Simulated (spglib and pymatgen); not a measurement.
```cif
data_Ge8Ho8Pd8
_chemical_formula_sum 'Ho8 Ge8 Pd8'
_space_group_name_H-M_alt 'Pmmn :1'
_space_group_IT_number 59
_space_group_name_Hall 'P 2 2ab -1ab'
_cell_length_a 4.33470
_cell_length_b 13.83795
_cell_length_c 7.47052
_cell_angle_alpha 90.000
_cell_angle_beta 90.000
_cell_angle_gamma 90.000
loop_
_space_group_symop_operation_xyz
  'x, y, z'
  '-x, -y, z'
  'x+1/2, -y+1/2, -z'
  '-x+1/2, y+1/2, -z'
  '-x+1/2, -y+1/2, -z'
  'x+1/2, y+1/2, -z'
  '-x, y, z'
  'x, -y, z'
loop_
_atom_site_label
_atom_site_type_symbol
_atom_site_symmetry_multiplicity
_atom_site_Wyckoff_symbol
_atom_site_fract_x
_atom_site_fract_y
_atom_site_fract_z
_atom_site_occupancy
Ho1 Ho 4 e 0.00000 0.24867 0.21249 1
Ho2 Ho 2 b 0.00000 0.50000 0.29065 1
Ho3 Ho 2 a 0.00000 0.00000 0.29717 1
Ge1 Ge 4 e 0.00000 0.14475 0.59203 1
Ge2 Ge 4 e 0.50000 0.09716 0.09144 1
Pd1 Pd 4 e 0.50000 0.39114 0.07607 1
Pd2 Pd 4 e 0.00000 0.34540 0.58229 1
```

Q: How many optical modes are there at Γ, of which symmetry, and which show in IR and Raman spectra?

A: Point group mmm, 24 atoms in the primitive cell, 72 modes. Γ = 12Ag + 5B1g + 7B2g + 12B3g + 5Au + 12B1u + 12B2u + 7B3u. Acoustic: B1u + B2u + B3u. IR active: 11B1u + 11B2u + 6B3u. Raman active: 12Ag + 5B1g + 7B2g + 12B3g. Silent: 5Au. (Labels as in phonopy's character tables, standard setting.)

Structure: Materials Project mp-1190523, relaxed with DFT. (spglib and pymatgen; tolerance 0.01 Å.)
